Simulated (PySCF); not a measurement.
Gas-phase reaction: 3 B + 6 NH → borazine + 3 N

Method: PySCF energies (xtb for GFN2) plus ideal-gas RRHO corrections (1 bar). † marks an energy on the PBE0/def2-TZVP geometry and frequencies; other levels use their own. 6-31G* has spherical d functions here. Open shells (unrestricted): B (multiplicity 2, electronic degeneracy 6), NH (multiplicity 3), N (multiplicity 4); the rest are closed-shell singlets. GFN2 has no spin-polarisation term. Spin-orbit splitting is ignored; it lowers the true energy and changes the entropy of B. B3LYP is the form with VWN-RPA correlation. The harmonic model lacks anharmonicity and excited electronic states, which grow with temperature; levels with a mode under 35 cm⁻¹ are left out.

ΔH° and ΔS° at 298 K: B3LYP/6-31G* -2921 kJ, -801 J/K; B3LYP/def2-TZVP† -2861 kJ, -800 J/K; GFN2-xTB -3783 kJ, -795 J/K.

With the heat capacities included, give log10 K (1 bar) at 600, 800, 1400, 1800, 2500 K from B3LYP/6-31G*, B3LYP/def2-TZVP†, GFN2-xTB.


```tsv
T (K)	B3LYP/6-31G*	B3LYP/def2-TZVP†	GFN2-xTB
600	211.9	206.7	287.3
800	148.0	144.2	204.7
1400	66.2	64.0	98.9
1800	42.1	40.5	67.7
2500	18.7	17.6	37.3
```
